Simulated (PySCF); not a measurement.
Gas-phase reaction: 2 HBNH = B + BH2 + N2H2

Method: PySCF energies (xtb for GFN2) plus ideal-gas RRHO corrections (1 bar). S°(298 K) at PBE0/def2-TZVP differs from the NASA 1993 table for BH2 (+14 J/mol/K); whether the harmonic model or the table's entry is off was not settled. † marks an energy on the PBE0/def2-TZVP geometry and frequencies; other levels use their own. CCSD(T) freezes the core. 6-31G* has spherical d functions here. Open shells (unrestricted): B (multiplicity 2, electronic degeneracy 6), BH2 (multiplicity 2); the rest are closed-shell singlets. GFN2 has no spin-polarisation term. Spin-orbit splitting is ignored; it lowers the true energy and changes the entropy of B. B3LYP is the form with VWN-RPA correlation. HBNH: computed as isolated molecules; such fragments, hydroxides, amides, oligomers or adducts are transient or little studied in the gas. CCSD(T) isn't extrapolated to the basis-set limit; its ΔH°(298 K) is 975.7 kJ in def2-SVP and 966.9 kJ in def2-TZVPP. The harmonic model lacks anharmonicity and excited electronic states, which grow with temperature; levels with a mode under 35 cm⁻¹ are left out.

ΔH° and ΔS° at 298 K: B3LYP/6-31G* 976 kJ, 146 J/K; CCSD(T)/def2-SVP† 976 kJ, 146 J/K; GFN2-xTB 1310 kJ, 142 J/K; HF/6-31G* 818 kJ, 151 J/K.

Problem. With the heat capacities included, give log10 K (1 bar) at 500, 600, 1600, 2000, 2500 K from B3LYP/6-31G*, CCSD(T)/def2-SVP†, GFN2-xTB, HF/6-31G*.

Solution. 
| T (K) | B3LYP/6-31G* | CCSD(T)/def2-SVP† | GFN2-xTB | HF/6-31G* |
|---|---|---|---|---|
| 500 | -94.3 | -94.4 | -129.5 | -77.6 |
| 600 | -77.4 | -77.4 | -106.7 | -63.4 |
| 1600 | -24.6 | -24.7 | -35.8 | -19.2 |
| 2000 | -18.4 | -18.4 | -27.3 | -13.9 |
| 2500 | -13.4 | -13.4 | -20.6 | -9.7 |
